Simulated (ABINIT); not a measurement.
Worked example: self-consistent single point of CdPd (P1, 2 atoms in the cell) in ABINIT

Method: LDA (PW92), PAW (JTH v2.0 LDA PAW) (plane waves; ABINIT).

This input was run:

```
# CdPd, JTH v2.0 LDA PAW
pp_dirpath "./"
pseudos "Cd.LDA_PW-JTH.xml, Pd.LDA_PW-JTH.xml"
acell 5.7395895693 5.7395895693 6.9796845440
rprim
         1.0000000000    0.0000000000    0.0000000000
         0.0000000000    1.0000000000    0.0000000000
         0.0000000000    0.0000000000    1.0000000000
natom 2
ntypat 2
znucl 48 46
typat 1 2
xred
         0.9891040000    0.0084010000    0.9995800000
         0.5108960000    0.4915990000    0.5004200000
ecut 24 Ha
pawecutdg 48 Ha
pawxcdev 0
ixc 7
occopt 3
tsmear 0.1 eV
nband 21
kptopt 1
ngkpt 9 9 8
nshiftk 1
shiftk 0 0 0
nstep 80
tolvrs 1.0e-10
prtwf 0
prtden 0
prtvol 1
```

Output, abridged:

```
 Symmetries : space group P1 (#  1); Bravais aP (primitive triclinic)

 -outvars: echo values of preprocessed input variables --------
            acell      5.7395895693E+00  5.7395895693E+00  6.9796845440E+00 Bohr
             ecut      2.40000000E+01 Hartree
              ixc           7
         kptrlatt        9    0    0      0    9    0      0    0    8
          kptrlen      5.16563061E+01
            natom           2
            nband          21
            ngfft          27      27      32
          ngfftdg          36      36      45
             nkpt         325
            nstep          80
             nsym           1
           ntypat           2
           occopt           3
        pawecutdg      4.80000000E+01 Hartree
         pawxcdev           0
          spgroup           1
           tolvrs      1.00000000E-10
           tsmear      3.67493254E-03 Hartree
            typat      1  2
           useylm           1
             xred      9.8910400000E-01  8.4010000000E-03  9.9958000000E-01
                       5.1089600000E-01  4.9159900000E-01  5.0042000000E-01
            znucl       48.00000   46.00000

== DATASET  1 ==================================================================

 Exchange-correlation functional for the present dataset will be:
  LDA: Perdew-Wang 92 LSD fit to Ceperley-Alder data - ixc=7
 Citation for XC functional:
  J.P.Perdew and Y.Wang, PRB 45, 13244 (1992)

 Real(R)+Recip(G) space primitive vectors, cartesian coordinates (Bohr,Bohr^-1):
 R(1)=  5.7395896  0.0000000  0.0000000  G(1)=  0.1742285  0.0000000  0.0000000
 R(2)=  0.0000000  5.7395896  0.0000000  G(2)=  0.0000000  0.1742285  0.0000000
 R(3)=  0.0000000  0.0000000  6.9796845  G(3)=  0.0000000  0.0000000  0.1432730
 Unit cell volume ucvol=  2.2993097E+02 bohr^3
 Angles (23,13,12)=  9.00000000E+01  9.00000000E+01  9.00000000E+01 degrees

 Coarse grid specifications (used for wave-functions):

 getcut: wavevector=  0.0000  0.0000  0.0000  ngfft=  27  27  32
         ecut(hartree)=     24.000   => boxcut(ratio)=   2.05410

 Fine grid specifications (used for densities):

 getcut: wavevector=  0.0000  0.0000  0.0000  ngfft=  36  36  45
         ecut(hartree)=     48.000   => boxcut(ratio)=   2.01111

   2.08846678E+03                                ecore*ucvol(ha*bohr**3)

 newkpt: prtvol=0 or 1, do not print more k-points.
_setup2: Arith. and geom. avg. npw (full set) are    1291.375    1291.362

--- !BeginCycle
solver: {iscf: 17, nstep: 80, nline: 4, wfoptalg: 10, }
tolerances: {tolvrs: 1.00E-10, }
...

     iter   Etot(hartree)      deltaE(h)  residm     nres2
 ETOT  1  -167.46394089391    -1.675E+02 9.063E+01 2.017E+02
 ETOT  2  -176.86309646674    -9.399E+00 2.642E-01 7.206E+01
 ETOT  3  -176.80196926546     6.113E-02 1.332E-01 2.628E+01
 ETOT  4  -176.80182909678     1.402E-04 1.371E-01 1.819E+01
 ETOT  5  -176.79586867965     5.960E-03 1.028E-01 1.285E+01
 ETOT  6  -176.78676596829     9.103E-03 1.484E-01 2.411E+00
   [... 11 lines left out ...]
 ETOT 18  -176.78768685722    -3.234E-08 1.271E-02 8.275E-08
 ETOT 19  -176.78768687251    -1.529E-08 9.766E-03 1.414E-07
 ETOT 20  -176.78768688041    -7.901E-09 8.325E-03 2.404E-10
 ETOT 21  -176.78768688483    -4.413E-09 7.935E-03 1.616E-09
 ETOT 22  -176.78768688727    -2.444E-09 8.176E-03 4.293E-11

 At SCF step   22       nres2   =  4.29E-11 < tolvrs=  1.00E-10 =>converged.

 Cartesian components of stress tensor (hartree/bohr^3)
  sigma(1 1)=  3.03179928E-04  sigma(3 2)=  5.29826811E-07
  sigma(2 2)=  3.01193041E-04  sigma(3 1)= -6.61481465E-07
  sigma(3 3)=  2.84799304E-04  sigma(2 1)=  6.79213016E-06

 ----iterations are completed or convergence reached----

 reduced coordinates (array xred) for    2 atoms
       0.989104000000      0.008401000000      0.999580000000
       0.510896000000      0.491599000000      0.500420000000
 cartesian forces (eV/Angstrom) at end:
    1      0.22690092400758    -0.17556365722457     0.01677050286077
    2     -0.22690092400758     0.17556365722457    -0.01677050286077
 frms,max,avg= 1.6591954E-01 2.2690092E-01   7.240E-04 -1.271E-03 -3.742E-04 e/A
 length scales=  5.739589569300  5.739589569300  6.979684544000 bohr
              =  3.037259986734  3.037259986734  3.693489983833 angstroms
 Fermi (or HOMO) energy (hartree) =   0.35882   Average Vxc (hartree)=  -0.43571
 Eigenvalues (hartree) for nkpt= 325  k points:
 kpt#   1, nband= 21, wtk=  0.00154, kpt=  0.0000  0.0000  0.0000 (reduced coord)
  -2.73085   -1.47577   -1.47269   -1.47263    0.01599    0.02221    0.04383    0.05319
   0.05354    0.06259    0.22960    0.24404    0.29499    0.29529    0.30601    0.46149
   0.65498    0.65538    0.67714    0.77098    0.89496
      occupation numbers for kpt#   1
   2.00000    2.00000    2.00000    2.00000    2.00000    2.00000    2.00000    2.00000
   2.00000    2.00000    2.00000    2.00000    2.00000    2.00000    2.00000    0.00000
   0.00000    0.00000    0.00000    0.00000    0.00000
 prteigrs : prtvol=0 or 1, do not print more k-points.

--- !EnergyTerms
comment             : Components of total free energy in Hartree
kinetic             :  2.59544842099345E+01
hartree             :  2.56143995769670E+01
xc                  : -7.46222526835974E+00
Ewald energy        : -1.36481345707851E+02
psp_core            :  9.08301646513070E+00
local_psp           : -8.46768198508086E+01
spherical_terms     : -8.81846022886939E+00
internal            : -1.76786950803857E+02
'-kT*entropy'       : -7.36701473495338E-04
total_energy        : -1.76787687505330E+02
total_energy_eV     : -4.81063762642927E+03
...

-Cartesian components of stress tensor (GPa)         [Pressure= -8.7201E+00 GPa]
- sigma(1 1)=  8.91985994E+00  sigma(3 2)=  1.55880403E-02
- sigma(2 2)=  8.86140371E+00  sigma(3 1)= -1.94614533E-02
- sigma(3 3)=  8.37908341E+00  sigma(2 1)=  1.99831335E-01

 Calculation completed.
```

The run converged in 22 iterations.

The starting cell comes from a database of computed structures (which also holds hypothetical and non-ambient phases and stackings), without a prior relaxation at this level. Its atoms were displaced at random from the sites of space group no. 123. Spin polarisation is off. With a pressure of about -9 GPa the cell is away from its equilibrium volume at this level.

Cost on one core of a shared machine: roughly 8 min.
